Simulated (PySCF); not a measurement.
Gas-phase reaction: 3 GaI + O → Ga₂O + GaI₃

Computed with PySCF and rigid-rotor harmonic-oscillator thermochemistry at 1 bar. † marks an energy on the PBE0/def2-TZVP geometry and frequencies; other levels use their own. CCSD(T) freezes the core. Open shells (unrestricted): O (multiplicity 3, electronic degeneracy 9); the rest are closed-shell singlets. Spin-orbit splitting is ignored; it lowers the true energy and changes the entropy of O. I: scalar-relativistic def2 core potential, no spin-orbit coupling. Ga: all electrons, no relativistic terms. CCSD(T) isn't extrapolated to the basis-set limit; its ΔH°(298 K) is -571.4 kJ in def2-SVP and -606.4 kJ in def2-TZVPP. The harmonic model lacks anharmonicity and excited electronic states, which grow with temperature; levels with a mode under 35 cm⁻¹ are left out. Soft modes under 120 cm⁻¹ make the harmonic entropy rough for Ga₂O, GaI₃.

```tsv
level	ΔE electronic, kJ	ΔH°(298 K), kJ	ΔS°(298 K), J/K	ΔG°(1800 K), kJ
BLYP/def2-TZVP†	-553	-546	-268	-78
CCSD(T)/def2-TZVPP†	-614	-606	-268	-138
PBE/def2-TZVP†	-605	-597	-268	-129
PBE0/def2-TZVP	-582	-574	-268	-106
r2SCAN/def2-TZVP†	-619	-612	-268	-144
LDA/def2-TZVP†	-746	-739	-268	-271
```
ΔH° is lowest at LDA/def2-TZVP† and highest at BLYP/def2-TZVP†. No reference value is set beside these.
